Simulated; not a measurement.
The structure below was handed to an optimiser as a first guess. Bis(trimethylsilyl) telluride, multiplicity 3.

```xyz
27

C     -1.7808     1.2481     0.6698
Si    -1.9180    -0.4615    -0.1299
C     -3.3657    -0.3308    -1.4018
C     -2.4458    -1.6976     1.2540
Te     0.0916    -1.2678    -1.3728
Si     1.9648     0.0452    -0.2948
C      3.4319    -0.2187    -1.5665
C      2.4812    -0.6734     1.3392
C      1.6726     1.8591    -0.1200
H     -2.7640     1.6687     1.0219
H     -1.0973     1.2643     1.5154
H     -1.3851     1.9904    -0.0290
H     -3.4948    -1.3858    -1.8764
H     -3.1222     0.2962    -2.2255
H     -4.3099    -0.0674    -0.9681
H     -1.7124    -1.7122     2.0471
H     -3.3880    -1.3854     1.7318
H     -2.5503    -2.7006     0.8694
H      3.1390     0.1800    -2.4968
H      3.6883    -1.2935    -1.6675
H      4.3066     0.2617    -1.1750
H      2.7199    -1.7469     1.3336
H      3.3613    -0.1676     1.7835
H      1.6849    -0.5726     2.0748
H      1.0989     2.3211    -0.9838
H      2.6001     2.4292    -0.0654
H      1.0931     2.1179     0.7327
```
Charge 0, spin multiplicity 3.

Calculation: PBE/def2-SVP with def2 ECPs, unrestricted.

After 97 energy evaluations the energy has fallen by 1.92 eV and it ends as a complex of C3H9SiTe + C3H9Si (closest contact H12···H24 2.9 Å). Against the intended bonding: No longer counted as bonds: Te5–Si6 (2.53 → 4.64 Å). The end point (C1): very flat minimum (lowest mode 12 cm⁻¹; its symmetry is not resolved).

Final geometry:
```xyz
27

C     -1.6750    -0.2265     1.8539
Si    -2.1769    -1.1928     0.3047
C     -2.1889    -0.0478    -1.2070
C     -3.8745    -1.9967     0.5520
Te    -0.4393    -2.9839    -0.1997
Si     2.0081     0.9544    -0.4326
C      2.6867    -0.1679    -1.8062
C      2.4934     0.2891     1.2789
C      2.6185     2.7418    -0.6606
H     -2.4322     0.5567     2.0732
H     -1.5977    -0.8864     2.7413
H     -0.6941     0.2666     1.6996
H     -2.4390    -0.5916    -2.1396
H     -1.2015     0.4441    -1.3302
H     -2.9543     0.7429    -1.0513
H     -3.8680    -2.6973     1.4113
H     -4.6404    -1.2167     0.7519
H     -4.1804    -2.5648    -0.3492
H      2.3923     0.1944    -2.8121
H      2.3084    -1.2038    -1.6867
H      3.7985    -0.2029    -1.7682
H      2.1004    -0.7383     1.4210
H      3.6007     0.2538     1.3852
H      2.0957     0.9284     2.0934
H      2.3213     3.1486    -1.6485
H      3.7289     2.7844    -0.5964
H      2.2091     3.4125     0.1219
```

At this level the state lies 2.93 eV above the end found at multiplicity 1. At the end point <S²> = 2.00. Spin–orbit coupling is left out, which matters for heavy atoms. Which piece holds the spin is not read from the run. Distances between the pieces and their soft modes are only loosely converged. Bonds are judged by distance (1.2 times the sum of covalent radii, 1.32 for bridging hydrogen, 1.5 where pieces are held stiffly; atoms across a flat four-ring of two O, N, S or halogen bridges, and doubly bridged s-block atoms, are not joined).
